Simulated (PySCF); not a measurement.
GeH8N2Si, SMILES N[SiH2][NH][GeH3].

Geometry optimised at r2SCAN-D4/def2-SVP. The structure was generated by enumeration, and PubChem lists no compound with its InChIKey, so it may never have been made. The values are those of a single conformer.

Method: PySCF with TDA-ωB97X/def2-SVPD.

Vertical excitations. 

Computed lowest excited states:
```csv
state,energy (eV),λ (nm),f,main pairs
S1,6.59,188,0.009,"HOMO→LUMO 67 %, HOMO→LUMO+1 12 %"
S2,6.97,178,0.039,"HOMO−1→LUMO+2 30 %, HOMO→LUMO+2 21 %, HOMO−1→LUMO+1 19 %, HOMO−1→LUMO 12 %"
S3,7.39,168,0.023,"HOMO→LUMO+1 37 %, HOMO→LUMO+3 21 %, HOMO−1→LUMO+1 12 %, HOMO→LUMO 7 %"
S4,7.61,163,0.031,"HOMO→LUMO+2 36 %, HOMO→LUMO+1 17 %, HOMO→LUMO 11 %, HOMO→LUMO+3 10 %"
S5,7.84,158,0.027,"HOMO−1→LUMO 36 %, HOMO−1→LUMO+2 14 %, HOMO→LUMO+3 10 %, HOMO→LUMO+6 8 %"
S6,8.06,154,0.011,"HOMO→LUMO+4 34 %, HOMO→LUMO+3 21 %, HOMO→LUMO+2 10 %"
S7,8.32,149,0.183,"HOMO→LUMO+4 40 %, HOMO→LUMO+3 17 %"
S8,8.42,147,0.031,"HOMO→LUMO+5 37 %, HOMO−1→LUMO+3 15 %"
S9,8.51,146,0.028,"HOMO−1→LUMO+3 32 %, HOMO−2→LUMO+2 10 %, HOMO→LUMO+6 8 %, HOMO→LUMO+7 8 %"
S10,8.74,142,0.023,"HOMO−1→LUMO+8 21 %, HOMO−1→LUMO+5 12 %, HOMO→LUMO+8 11 %, HOMO−1→LUMO+6 7 %"
T1,6.28,197,0,"HOMO→LUMO 49 %, HOMO→LUMO+1 18 %, HOMO→LUMO+2 13 %"
T2,6.70,185,0,"HOMO−1→LUMO+2 30 %, HOMO→LUMO+2 21 %, HOMO−1→LUMO+1 19 %, HOMO−1→LUMO 8 %"
T3,7.13,174,0,"HOMO→LUMO+1 26 %, HOMO→LUMO+3 21 %, HOMO→LUMO+2 15 %, HOMO−1→LUMO+1 11 %"
T4,7.28,170,0,"HOMO→LUMO 30 %, HOMO→LUMO+2 19 %, HOMO→LUMO+1 15 %, HOMO−1→LUMO+2 8 %"
```
Triplets are in the Tamm–Dancoff approximation.
